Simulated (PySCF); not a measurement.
PySCF input (TPSS/def2-TZVPD):

```python
from pyscf import gto, scf, dft

mol = gto.M(
    atom='''
    B    -0.00000000   -0.00000000   -0.81583074
    N     0.00000000    0.00000000    0.38359459
    H     0.00000000    0.00000000    1.39399155
    ''',
    basis='def2-tzvpd',
    charge=1,
    spin=0,
    verbose=4,
)

mf = dft.RKS(mol, xc='tpss').density_fit(auxbasis='def2-universal-jkfit')
mf.grids.level = 3
mf.conv_tol = 1e-9
mf.max_cycle = 100
mf.max_memory = 1500
mf.kernel()
if not mf.converged:
    mf = mf.newton()
    mf.kernel(mf.make_rdm1())
mf.analyze()
```

End of the output:

```
Extra cycle  E= -79.7249788195711  delta_E= -5.68e-14  |g|= 7.03e-07  |ddm|= 7.71e-07
converged SCF energy = -79.7249788195711
**** SCF Summaries ****
Total Energy =                         -79.724978819571135
Nuclear Repulsion Energy =              20.305183955256325
One-electron Energy =                 -143.447929003118531
Two-electron Energy =                   43.417766228291072
Two-electron Coulomb Energy =           54.439737685523276
DFT Exchange-Correlation Energy =      -11.021971457232201
HOMO-LUMO gap [eV] =                     0.713712892772376
**** MO energy ****
MO #1   energy= -14.4108226807703  occ= 2
MO #2   energy= -7.05174846266612  occ= 2
MO #3   energy= -1.08386028996534  occ= 2
MO #4   energy= -0.805309758417255 occ= 2
MO #5   energy= -0.585688456183325 occ= 2
MO #6   energy= -0.585688455161443 occ= 2
MO #7   energy= -0.559459989906207 occ= 0
MO #8   energy= -0.296677035002386 occ= 0
MO #9   energy= -0.29667703121293  occ= 0
MO #10  energy= -0.166220259867602 occ= 0
MO #11  energy= -0.138602934825887 occ= 0
MO #12  energy= -0.102545523936849 occ= 0
MO #13  energy= -0.0883514477110265 occ= 0
MO #14  energy= -0.088351447599005 occ= 0
MO #15  energy= -0.0580472733881093 occ= 0
MO #16  energy= -0.0580472202917365 occ= 0
MO #17  energy= -0.0280030244510341 occ= 0
MO #18  energy= -0.0280030240063831 occ= 0
MO #19  energy= -0.0144154184505232 occ= 0
MO #20  energy= 0.0183444868495997 occ= 0
MO #21  energy= 0.0489091345765856 occ= 0
MO #22  energy= 0.0489091348400942 occ= 0
MO #23  energy= 0.0577825378995405 occ= 0
MO #24  energy= 0.127116644970092  occ= 0
MO #25  energy= 0.155258460751088  occ= 0
MO #26  energy= 0.155258510605001  occ= 0
MO #27  energy= 0.208651674505587  occ= 0
MO #28  energy= 0.244439875957386  occ= 0
MO #29  energy= 0.281830770012502  occ= 0
MO #30  energy= 0.281830938687948  occ= 0
MO #31  energy= 0.311128995135974  occ= 0
MO #32  energy= 0.311128996554209  occ= 0
MO #33  energy= 0.325869633648153  occ= 0
MO #34  energy= 0.32586963368152   occ= 0
MO #35  energy= 0.392141863203825  occ= 0
MO #36  energy= 0.392141864269727  occ= 0
MO #37  energy= 0.423773624136633  occ= 0
MO #38  energy= 0.535213312181297  occ= 0
MO #39  energy= 0.646066930045496  occ= 0
MO #40  energy= 0.677231711501442  occ= 0
MO #41  energy= 0.779842185428734  occ= 0
MO #42  energy= 0.854955986544669  occ= 0
MO #43  energy= 0.854955986966644  occ= 0
MO #44  energy= 1.00267738229164   occ= 0
MO #45  energy= 1.0026776688799    occ= 0
MO #46  energy= 1.08378135642026   occ= 0
MO #47  energy= 1.08378135764617   occ= 0
MO #48  energy= 1.12208366712191   occ= 0
MO #49  energy= 1.37886754967601   occ= 0
MO #50  energy= 1.37886754967605   occ= 0
MO #51  energy= 1.54309108703753   occ= 0
MO #52  energy= 1.5430921574237    occ= 0
MO #53  energy= 1.55127395743807   occ= 0
MO #54  energy= 1.6026220691093    occ= 0
MO #55  energy= 1.60262207295375   occ= 0
MO #56  energy= 1.61452014638515   occ= 0
MO #57  energy= 1.61452044281939   occ= 0
MO #58  energy= 1.79127486651467   occ= 0
MO #59  energy= 1.82402305880755   occ= 0
MO #60  energy= 1.82402306181771   occ= 0
MO #61  energy= 1.97638584746126   occ= 0
MO #62  energy= 1.97638584848026   occ= 0
MO #63  energy= 2.03378761552127   occ= 0
MO #64  energy= 2.60304187657505   occ= 0
MO #65  energy= 2.60439956106712   occ= 0
MO #66  energy= 2.60439956227246   occ= 0
MO #67  energy= 2.67939829781161   occ= 0
MO #68  energy= 2.91861705185261   occ= 0
MO #69  energy= 3.65085641819908   occ= 0
MO #70  energy= 3.65085641820017   occ= 0
MO #71  energy= 3.88848172243145   occ= 0
MO #72  energy= 3.99220619253231   occ= 0
MO #73  energy= 3.99221920563611   occ= 0
MO #74  energy= 4.37421227427441   occ= 0
MO #75  energy= 4.37421903238872   occ= 0
MO #76  energy= 4.44723025555702   occ= 0
MO #77  energy= 4.44723025733787   occ= 0
MO #78  energy= 4.69390498740057   occ= 0
MO #79  energy= 4.6939049898924    occ= 0
MO #80  energy= 4.97631203554232   occ= 0
MO #81  energy= 5.89290985953763   occ= 0
MO #82  energy= 13.4527563639347   occ= 0
MO #83  energy= 31.847850000955    occ= 0
 ** Mulliken pop on meta-lowdin orthogonal AOs  **
 ** Mulliken pop  **
pop of  0 B 1s            1.99949
pop of  0 B 2s            0.45118
pop of  0 B 3s            0.00388
pop of  0 B 4s            0.00044
pop of  0 B 5s            0.00093
pop of  0 B 6s            0.00002
pop of  0 B 2px           0.71230
pop of  0 B 2py           0.71230
pop of  0 B 2pz           0.28602
pop of  0 B 3px           0.01317
pop of  0 B 3py           0.01317
pop of  0 B 3pz           0.00957
pop of  0 B 4px           0.00012
pop of  0 B 4py           0.00012
pop of  0 B 4pz           0.00392
pop of  0 B 3dxy          0.00000
pop of  0 B 3dyz          0.00167
pop of  0 B 3dz^2         0.00213
pop of  0 B 3dxz          0.00167
pop of  0 B 3dx2-y2       0.00000
pop of  0 B 4dxy          0.00000
pop of  0 B 4dyz          0.00007
pop of  0 B 4dz^2         0.00034
pop of  0 B 4dxz          0.00007
pop of  0 B 4dx2-y2       0.00000
pop of  0 B 5dxy          0.00000
pop of  0 B 5dyz          0.00002
pop of  0 B 5dz^2         0.00095
pop of  0 B 5dxz          0.00002
pop of  0 B 5dx2-y2       0.00000
pop of  0 B 4f-3          0.00000
pop of  0 B 4f-2          0.00000
pop of  0 B 4f-1          0.00001
pop of  0 B 4f+0          0.00060
pop of  0 B 4f+1          0.00001
pop of  0 B 4f+2          0.00000
pop of  0 B 4f+3          0.00000
pop of  1 N 1s            1.99993
pop of  1 N 2s            1.25256
pop of  1 N 3s            0.00454
pop of  1 N 4s            0.00079
pop of  1 N 5s            0.00002
pop of  1 N 6s            0.00003
pop of  1 N 2px           1.26666
pop of  1 N 2py           1.26666
pop of  1 N 2pz           1.33314
pop of  1 N 3px           0.00081
pop of  1 N 3py           0.00081
pop of  1 N 3pz           0.00241
pop of  1 N 4px           0.00058
pop of  1 N 4py           0.00058
pop of  1 N 4pz           0.00073
pop of  1 N 3dxy          0.00000
pop of  1 N 3dyz          0.00070
pop of  1 N 3dz^2         0.00714
pop of  1 N 3dxz          0.00070
pop of  1 N 3dx2-y2       0.00000
pop of  1 N 4dxy          0.00000
pop of  1 N 4dyz          0.00040
pop of  1 N 4dz^2         0.00070
pop of  1 N 4dxz          0.00040
pop of  1 N 4dx2-y2       0.00000
pop of  1 N 5dxy          0.00000
pop of  1 N 5dyz          0.00172
pop of  1 N 5dz^2         0.00115
pop of  1 N 5dxz          0.00172
pop of  1 N 5dx2-y2       0.00000
pop of  1 N 4f-3          0.00000
pop of  1 N 4f-2          0.00000
pop of  1 N 4f-1          0.00100
pop of  1 N 4f+0          0.00297
pop of  1 N 4f+1          0.00100
pop of  1 N 4f+2          0.00000
pop of  1 N 4f+3          0.00000
pop of  2 H 1s            0.61689
pop of  2 H 2s            0.00879
pop of  2 H 3s            0.00652
pop of  2 H 2px           0.00001
pop of  2 H 2py           0.00001
pop of  2 H 2pz           0.00092
pop of  2 H 3px           0.00078
pop of  2 H 3py           0.00078
pop of  2 H 3pz           0.00130
 ** Mulliken atomic charges  **
charge of    0B =      0.78580
charge of    1N =     -0.14982
charge of    2H =      0.36401

WARN: System has nonzero charge 1; the dipole moment is origin-dependent.
Location of origin: [0. 0. 0.]

Dipole moment(X, Y, Z, Debye): -0.00000, -0.00000, -3.33008
```
